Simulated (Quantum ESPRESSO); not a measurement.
Output of a Quantum ESPRESSO run (abridged):

```
     Message from routine setup:
     using ibrav=0 with symmetry is DISCOURAGED, use correct ibrav instead
     G-vector sticks info
     --------------------
     sticks:   dense  smooth     PW     G-vecs:    dense   smooth      PW
     Sum        1213     967    355                18131    12923    2883

     bravais-lattice index     =            0
     lattice parameter (alat)  =       9.0868  a.u.
     unit-cell volume          =     379.1904 (a.u.)^3
     number of atoms/cell      =            4
     number of atomic types    =            2
     number of electrons       =        15.00
     number of Kohn-Sham states=           12
     kinetic-energy cutoff     =      40.0000  Ry
     charge density cutoff     =     200.0000  Ry
     scf convergence threshold =      1.0E-09
     mixing beta               =       0.5000
     number of iterations used =            8  plain     mixing
     Exchange-correlation= SLA  PZ   NOGX NOGC
                           (   1   1   0   0   0   0   0)

     crystal axes: (cart. coord. in units of alat)
               a(1) = (  -0.388961   0.388961   0.835116 )
               a(2) = (   0.388961  -0.388961   0.835116 )
               a(3) = (   0.388961   0.388961  -0.835116 )

     reciprocal axes: (cart. coord. in units 2 pi/alat)
               b(1) = (  0.000000  1.285475  0.598719 )
               b(2) = (  1.285475  0.000000  0.598719 )
               b(3) = (  1.285475  1.285475  0.000000 )

     ./li_lda_v1.4.uspp.F.UPF
     Pseudo is Ultrasoft, Zval =  3.0
     Using radial grid of  751 points,  5 beta functions with:
     Q(r) pseudized with 10 coefficients,  rinner =    1.150   1.150   1.150

     ./si_lda_v1.uspp.F.UPF
     Pseudo is Ultrasoft + core correction, Zval =  4.0
     Using radial grid of  899 points,  6 beta functions with:
     Q(r) pseudized with  8 coefficients,  rinner =    0.900   0.900   0.900
                                                       0.900   0.900

     atomic species   valence    mass     pseudopotential
     Li                3.00     6.94000     Li( 1.00)
     Si                4.00    28.08500     Si( 1.00)

     16 Sym. Ops., with inversion, found

   Cartesian axes

     site n.     atom                  positions (alat units)
         1        Li     tau(   1) = (   0.0000000   0.0000000   0.0000000  )
         2        Si     tau(   2) = (   0.0000000   0.3889612   0.4175579  )
         3        Si     tau(   3) = (   0.3889612   0.0000000   0.4175579  )
         4        Si     tau(   4) = (   0.0000000   0.0000000   0.8351158  )

     number of k points=   349  Marzari-Vanderbilt smearing, width (Ry)=  0.0147

     Number of k-points >= 100: set verbosity='high' to print them.

     Dense  grid:    18131 G-vectors     FFT dimensions: (  45,  45,  45)

     Smooth grid:    12923 G-vectors     FFT dimensions: (  40,  40,  40)

     Initial potential from superposition of free atoms

     starting charge      14.5474, renormalised to      15.0000

     Self-consistent Calculation

     iteration #  1     ecut=    40.00 Ry     beta= 0.50
     Davidson diagonalization with overlap
     ethr =  1.00E-02,  avg # of iterations =  3.5

     Threshold (ethr) on eigenvalues was too large:
     Diagonalizing with lowered threshold

     Davidson diagonalization with overlap
     ethr =  1.72E-04,  avg # of iterations =  4.6

     total energy              =     -43.15378903 Ry
     estimated scf accuracy    <       0.02664739 Ry

     iteration #  2     ecut=    40.00 Ry     beta= 0.50
     Davidson diagonalization with overlap
     ethr =  1.78E-04,  avg # of iterations =  1.1

     total energy              =     -43.15314135 Ry
     estimated scf accuracy    <       0.00455676 Ry

     iteration #  3     ecut=    40.00 Ry     beta= 0.50
     Davidson diagonalization with overlap
     ethr =  3.04E-05,  avg # of iterations =  3.3

     total energy              =     -43.15358361 Ry
     estimated scf accuracy    <       0.00026880 Ry

   [... 2 blocks of this kind left out ...]

     iteration #  6     ecut=    40.00 Ry     beta= 0.50
     Davidson diagonalization with overlap
     ethr =  5.84E-09,  avg # of iterations =  3.8

     total energy              =     -43.15376898 Ry
     estimated scf accuracy    <       0.00000005 Ry

     iteration #  7     ecut=    40.00 Ry     beta= 0.50
     Davidson diagonalization with overlap
     ethr =  3.12E-10,  avg # of iterations =  4.0

     End of self-consistent calculation

     Number of k-points >= 100: set verbosity='high' to print the bands.

     the Fermi energy is     8.6985 ev

!    total energy              =     -43.15376901 Ry
     estimated scf accuracy    <          8.2E-10 Ry
     smearing contrib. (-TS)   =      -0.00007039 Ry
     internal energy E=F+TS    =     -43.15369862 Ry

     The total energy is F=E-TS. E is the sum of the following terms:
     one-electron contribution =       5.69290124 Ry
     hartree contribution      =       3.26938081 Ry
     xc contribution           =     -16.25325071 Ry
     ewald contribution        =     -35.86272996 Ry

     convergence has been achieved in   7 iterations

     Forces acting on atoms (cartesian axes, Ry/au):

     atom    1 type  1   force =     0.00000000    0.00000000    0.00000000
   [... zero for the other atoms too ...]

     Total force =     0.000000     Total SCF correction =     0.000000

          total   stress  (Ry/bohr**3)                   (kbar)     P=      -30.48
  -0.00017760  -0.00000000   0.00000000          -26.13       -0.00        0.00
  -0.00000000  -0.00017760   0.00000000           -0.00      -26.13        0.00
  -0.00000000  -0.00000000  -0.00026631           -0.00       -0.00      -39.18

   JOB DONE.
```

Problem. What input produced this log?

Solution. Other spellings and defaults could give the same log, and not every line can be read from it. The input that was run (DFT, LDA (PZ), plane waves, GBRV 1.5 ultrasoft (LDA) pseudopotentials):

```fortran
&control
 calculation = 'scf'
 prefix = 'LiSi3'
 outdir = './work'
 pseudo_dir = './'
 tprnfor = .true.
 tstress = .true.
/
&system
 ibrav = 0
 nat = 4
 ntyp = 2
 ecutwfc = 40
 ecutrho = 200
 occupations = 'smearing'
 smearing = 'marzari-vanderbilt'
 degauss = 0.0147
/
&electrons
 conv_thr = 1.0d-9
 mixing_beta = 0.5
/
ATOMIC_SPECIES
Li     6.9400  li_lda_v1.4.uspp.F.UPF
Si    28.0850  si_lda_v1.uspp.F.UPF
CELL_PARAMETERS angstrom
  -1.87033800     1.87033800     4.01569300
   1.87033800    -1.87033800     4.01569300
   1.87033800     1.87033800    -4.01569300
ATOMIC_POSITIONS angstrom
Li    0.00000000    0.00000000    0.00000000
Si    0.00000000    1.87033800    2.00784650
Si    1.87033800    0.00000000    2.00784650
Si    0.00000000    0.00000000    4.01569300
K_POINTS automatic
16 16 16  0 0 0
```

The starting cell comes from a database of computed structures (which also holds hypothetical and non-ambient phases and stackings), without a prior relaxation at this level. Its lattice was rescaled by a random factor within 2.5 % of one. With a pressure of about -3 GPa the cell is away from its equilibrium volume at this level.
